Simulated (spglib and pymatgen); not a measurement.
## SmZnRh: one structure

```
SmZnRh
1.0
    7.01668     0.00000     0.00000
    0.00000     4.05603     0.00000
    0.00000     0.00000     8.15538
Sm Zn Rh
4 4 4
Direct
  0.03849   0.25000   0.31409
  0.96151   0.75000   0.68591
  0.46151   0.75000   0.81409
  0.53849   0.25000   0.18591
  0.63555   0.25000   0.56247
  0.36445   0.75000   0.43753
  0.86445   0.75000   0.06247
  0.13555   0.25000   0.93753
  0.24174   0.75000   0.12151
  0.75826   0.25000   0.87849
  0.25826   0.25000   0.62151
  0.74174   0.75000   0.37849
```

**Question.** Give the reciprocal lattice vectors (with 2π) and the volume of the Brillouin zone.

**Answer.** rows in 1/Å:
```
0.8955  0.0000  0.0000
0.0000  1.5491  0.0000
0.0000  0.0000  0.7704
```

Zone volume 1.069 Å⁻³.

**Question.** Reduce the Γ-centred 3×6×3 Monkhorst–Pack mesh by symmetry and time reversal: how many points are left?

**Answer.** 16 of 54.

The structure is the DFT-relaxed one (GGA, GGA+U or r2SCAN) of Materials Project entry mp-13376. (spglib and pymatgen; tolerance 0.01 Å.)
